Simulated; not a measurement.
Species: C2H4O2S, SMILES `COC(=O)S` (C–O–C–S torsion -180°, O–C–S–H torsion 0°) (charge 0, multiplicity 1).

Give a relaxed geometry from B3LYP-D3(BJ)/def2-TZVP.

Several could match; the one computed here: the end point of this relaxation, one of several conformers (outside a Z-matrix the atoms follow the SMILES, hydrogens last).
Bond lengths (Å): C1–O2 1.440, C1–H6 1.089, C1–H7 1.086, C1–H8 1.089, O2–C3 1.340, C3–O4 1.198, C3–S5 1.786, S5–H9 1.342. Bond angles (°): O2–C1–H6 110.3, O2–C1–H7 105.3, O2–C1–H8 110.3, H6–C1–H7 110.8, H6–C1–H8 109.4, H7–C1–H8 110.8, C1–O2–C3 115.4, O2–C3–O4 125.8, O2–C3–S5 108.1, O4–C3–S5 126.1, C3–S5–H9 93.1.
